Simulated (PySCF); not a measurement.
Input file for PySCF: R-B3LYP/3-21G on C4H8 (SMILES C1CCC1).

```python
from pyscf import gto, scf, dft, mp
from pyscf.data.elements import chemcore

mol = gto.M(
    atom='''
    C    -1.07601752   -0.14974095   -0.06876480
    C     0.17871665   -0.99709372   -0.39834226
    C     1.04154274    0.08001212    0.30619128
    C    -0.14423949    1.06682439    0.16090519
    H    -1.84605991   -0.06255735   -0.83519351
    H    -1.54633458   -0.47512207    0.86042359
    H     0.37190826   -1.02594607   -1.47179687
    H     0.22057205   -2.01501735   -0.01098063
    H     1.98997700    0.35364499   -0.15595362
    H     1.22520416   -0.17439264    1.35118344
    H    -0.36449081    1.72392868    1.00213832
    H    -0.05077856    1.67545998   -0.73981012
    ''',
    basis='3-21g',
    charge=0, spin=0, verbose=3, max_memory=1800)
mf = dft.RKS(mol, xc='b3lyp')
mf.conv_tol = 1e-8
mf.max_cycle = 100
mf.kernel()
if not mf.converged:
    mf = mf.newton().run(mf.mo_coeff, mf.mo_occ)
```

Question: Give the final energy of this run.

Answer: -156.3587 hartree.
